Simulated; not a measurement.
## A self-consistent single point of InCuS₂ (I-42d, 8 atoms in the cell) with the unnamed code

Computed with PBEsol, PAW files made with PBE (plane waves; the unnamed code).

This input was run:

Input for the unnamed code:
```yaml
# InCuS2
crystal:
  lattice:
    - [-2.71990100, 2.71990100, 5.48186400]
    - [2.71990100, -2.71990100, 5.48186400]
    - [2.71990100, 2.71990100, -5.48186400]
  atoms:
    - { symbol: In, position: [0.50000000, 0.50000000, 0.00000000] }
    - { symbol: In, position: [0.25000000, 0.75000000, 0.50000000] }
    - { symbol: Cu, position: [0.75000000, 0.25000000, 0.50000000] }
    - { symbol: Cu, position: [0.00000000, 0.00000000, 0.00000000] }
    - { symbol: S, position: [0.87500000, 0.90380000, 0.52880000] }
    - { symbol: S, position: [0.09620000, 0.62500000, 0.97120000] }
    - { symbol: S, position: [0.37500000, 0.34620000, 0.47120000] }
    - { symbol: S, position: [0.65380000, 0.12500000, 0.02880000] }
kpoints:
  mp_grid: { grid: [8, 8, 8], shift: [0.5, 0.5, 0.5] }
hamiltonian:
  xc: pbesol
  pseudopotentials: { paw: { folder: ./paw }, kind: paw }
scf:
  occupations: { method: methfessel_paxton, width: 0.1 }
output:
  forces: true
  eigenvalues: true
  stress: true
```

The program printed (abridged):

```
WARN basis.ecutwfc = 420 eV, the default
Pseudopotentials: kind: paw
Pseudopotential: In, paw, valence charge 13
Pseudopotential: Cu, paw, valence charge 19
Pseudopotential: S, paw, valence charge 6
Crystal: 8 atoms, lattice volume = 162.216 Å³
Basis set: ecut = 420 eV, 3139 PW (Γ), exchange–correlation on 90×90×90 points (8 copies of the dense FFT grid, shifted against one another)
Bands: 53, of which v1, the nominal top of the filled ones, is band 44 counted from 1 (43 counted from 0)
Symmetry: 8 space group operations
Space group: I-42d (ITA 122), of the structure as read, at distance tolerance 5.5e-5 Å
k-points: 56 of 512 (time reversal used)
PAW frozen core: In, regenerated for the run's functional, and the local potential with it
PAW frozen core: Cu, regenerated for the run's functional, and the local potential with it
PAW frozen core: S, regenerated for the run's functional, and the local potential with it
Initial density: superposition of atomic densities (chi_scale 0.1, normalization cell, long waves kept (reshape's long-wave potential 0.01 eV rms))
Initial wavefunctions: pseudopotential atomic-orbital guess
Eigensolver: davidson
Functional: x = pbesol(κ = 0.804, μ = 0.12345679012345678), c = pbesol(β = 0.046)
SCF iter   1: F=—  HF=-27772.636832 eV  |F-HF|=—  |Δ(HF+E_count)|=         —  Δρ=5.68e-2  dr2=3.26e0  ethr=3.10e-3  ⟨swp⟩=7.8  Hψ=12500  notcnv=0
all-band conjugate gradients solve this SCF's bands
preconditioner: auto → Resta (q_TF=auto, 2.464 Å⁻¹)
SCF iter   2: F=—  HF=-27772.229063 eV  |F-HF|=—  |Δ(HF+E_count)|=   4.08e-1  S|Δr|=    0.00e0  Δρ=1.84e-2  dr2=4.48e-1  ethr=3.10e-3  ⟨swp⟩=2.0  Hψ=4286  notcnv=0  defer=194
SCF iter   3: F=—  HF=-27772.150121 eV  |F-HF|=—  |Δ(HF+E_count)|=   7.89e-2  S|Δr|=    0.00e0  Δρ=1.67e-2  dr2=2.95e-1  ethr=5.09e-4  ⟨swp⟩=2.3  Hψ=4590  notcnv=0  defer=194
SCF iter   4: F=—  HF=-27772.098080 eV  |F-HF|=—  |Δ(HF+E_count)|=   5.20e-2  S|Δr|=    0.00e0  Δρ=2.01e-3  dr2=6.30e-3  ethr=3.35e-4  ⟨swp⟩=2.0  Hψ=3891  notcnv=0  defer=194
SCF iter   5: F=—  HF=-27772.102411 eV  |F-HF|=—  |Δ(HF+E_count)|=   4.33e-3  S|Δr|=    0.00e0  Δρ=5.67e-4  dr2=8.55e-4  ethr=7.16e-6  ⟨swp⟩=2.0  Hψ=4648  notcnv=0  defer=194
SCF iter   6: F=—  HF=-27772.102715 eV  |F-HF|=—  |Δ(HF+E_count)|=   3.04e-4  S|Δr|=    0.00e0  Δρ=1.61e-4  dr2=4.43e-5  ethr=9.72e-7  ⟨swp⟩=2.1  Hψ=4249  notcnv=0  defer=194
SCF iter   7: F=—  HF=-27772.102793 eV  |F-HF|=—  |Δ(HF+E_count)|=   7.76e-5  S|Δr|=    0.00e0  Δρ=9.54e-5  dr2=1.39e-5  ethr=5.04e-8  ⟨swp⟩=2.1  Hψ=5146  notcnv=0  defer=194
SCF iter   8: F=—  HF=-27772.102802 eV  |F-HF|=—  |Δ(HF+E_count)|=   8.97e-6  S|Δr|=    0.00e0  Δρ=1.75e-5  dr2=5.23e-7  ethr=1.58e-8  ⟨swp⟩=2.0  Hψ=4791  notcnv=0  defer=194
SCF iter   9: F=—  HF=-27772.102802 eV  |F-HF|=—  |Δ(HF+E_count)|=   1.41e-7  S|Δr|=    0.00e0  Δρ=4.73e-6  dr2=3.94e-8  ethr=1.14e-10  ⟨swp⟩=12.3  Hψ=14946  notcnv=0
SCF iter  10: F=-27772.102802 eV  HF=-27772.102802 eV  |F-HF|=4.37e-11  |Δ(HF+E_count)|=   3.51e-8  S|Δr|=    0.00e0  Δρ=8.04e-7  dr2=1.32e-9  ethr=4.48e-11  ⟨swp⟩=4.0  Hψ=9361  notcnv=0
SCF 1 converged in 10 iterations: F = -27772.102802 eV  dr2 = 1.32e-9
SCF converged after 10 iterations
Stability not checked (fill_not_monotonic)
Free energy (F): -27772.102802 eV
Harris-Foulkes:  -27772.102802 eV  (|F-HF|=4.37e-11)
Internal energy: -27772.102853 eV  (E = F + TS)
E sigma→0 (E₀):  -27772.102815 eV
Entropy (-TS):   0.000051 eV (0.006 meV/atom)
Fermi energy:    8.725705 eV
Step filling:    the computed levels leave a gap of 0.4150 eV = 4.2 smearing widths
--- Per-component energies (eV) ---
  E_band       = -1068.781923
  E_kinetic    = 1388.015265
  E_local      = -15389.742716  (includes V_loc(G=0)·N_el)
  E_nonlocal   = 2590.543001
  E_hartree    = 6558.015817
  E_xc         = -772.142138
  E_vxc        = -687.061980  (∫ρ·V_xc dr)
  E_paw        = -14211.039937  (= ΣΔE_a)
  E_vpaw       = -2086.569647  (= ΣTr[D̂ρ^β])
  E_aug_tail   = 0.002214  (compensation charges beyond the density's cutoff)
  E_ewald      = -7936.886369
  E_core_change = 1.132010  (= ΣΔE_core)
  E_smearing   = 0.000051  (= −TS)
  E_closure    = -0.000000  (closes the sum)
  Σ components = -27772.102802   (vs F -27772.102802, Δ=0.00e0)
--- Forces (eV/Å), atoms counted from 1 ---
  atom   1  In     0.00000000     0.00000000     0.00000000
  atom   2  In     0.00000000    -0.00000000    -0.00000000
  atom   3  Cu     0.00000000     0.00000000     0.00000000
  atom   4  Cu     0.00000000    -0.00000000    -0.00000000
  atom   5  S      0.28245203     0.00000000    -0.00000000
  atom   6  S      0.00000000    -0.28245203    -0.00000000
  atom   7  S     -0.28245203    -0.00000000    -0.00000000
  atom   8  S      0.00000000     0.28245203    -0.00000000
  max |Σ_I F_I| component: 6.77e-17 eV/Å
--- Stress (GPa, compression-positive) ---
        2.148033       0.000000      -0.000000
        0.000000       2.148033      -0.000000
        0.000000      -0.000000       2.023112
  P = ⅓ Tr σ = 2.1064 GPa (21.064 kbar)
  The stress holds the Pulay correction. Without it, at fixed plane waves, as pw.x and ABINIT print it: P = 2.0594 GPa
--- Band table (eV; the first three rows and the last of 56) ---
  k-point 0: bands = ["-102.9695", "-102.9695", "-60.5375", "-60.5373", "-60.5079", "-60.5079", "-60.5079", "-60.5079", "-6.8172", "-6.8168", "-6.7922", "-6.4553", "-6.4165", "-6.3993", "-6.3125", "-6.2992", "-6.2777", "-6.2610", "-5.8131", [...]
  k-point 1: bands = ["-102.9695", "-102.9695", "-60.5375", "-60.5374", "-60.5079", "-60.5079", "-60.5079", "-60.5079", "-6.8457", "-6.8299", "-6.7679", "-6.5127", "-6.4234", "-6.4063", "-6.3037", "-6.2915", "-6.2761", "-6.2637", "-5.4797", [...]
  k-point 2: bands = ["-102.9695", "-102.9695", "-60.5375", "-60.5374", "-60.5079", "-60.5079", "-60.5079", "-60.5079", "-6.8628", "-6.8474", "-6.7233", "-6.5853", "-6.4222", "-6.4134", "-6.2926", "-6.2827", "-6.2755", "-6.2703", "-5.0539", [...]
  k-point 55: bands = ["-102.9695", "-102.9695", "-60.5374", "-60.5374", "-60.5080", "-60.5080", "-60.5079", "-60.5079", "-6.8288", "-6.8161", "-6.7028", "-6.6834", "-6.3702", "-6.3618", "-6.3220", "-6.3206", "-6.2576", "-6.2568", "-5.0144", [...]
```

The run converged in 10 iterations.

The starting cell comes from a database of computed structures (which also holds hypothetical and non-ambient phases and stackings), without a prior relaxation at this level. Its lattice was rescaled by a random factor within 2.5 % of one. The unnamed code's pressure includes its estimate of the finite-basis (Pulay) stress. The shifted mesh does not hold Γ, so a gap read on it misses any band edge there.

Cost on one core of a shared machine: roughly 30 s.
